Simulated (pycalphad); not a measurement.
CALPHAD calculation (pycalphad, COST 507 light-alloy database (1999)), 1 atm. The data set is of 1999 and partly superseded. Not assessed as a whole: an extrapolation from subsystems, which can miss ternary compounds.

Question: How does the equilibrium phase assembly of Al-14Fe-4.49Cu (at.%) change on cooling from 1850 K to 500 K?

Answer: 
| T (K) | phases above | phases below |
|---|---|---|
| 1364.8 | LIQUID | AL13FE4 + LIQUID |
| 865.6 | AL13FE4 + LIQUID | AL13FE4 + FCC_A1 + LIQUID |
| 820.7 | AL13FE4 + FCC_A1 + LIQUID | AL13FE4 + ALCU_THETA + FCC_A1 |
Changes were sought between steps of 25 K, so a narrower field can be missed.

Database names, with the compositions (at.%) that they take in these runs: AL13FE4: Al 76 Fe 24; ALCU_THETA: Al 67 Cu 32. FCC_A1 is fcc.
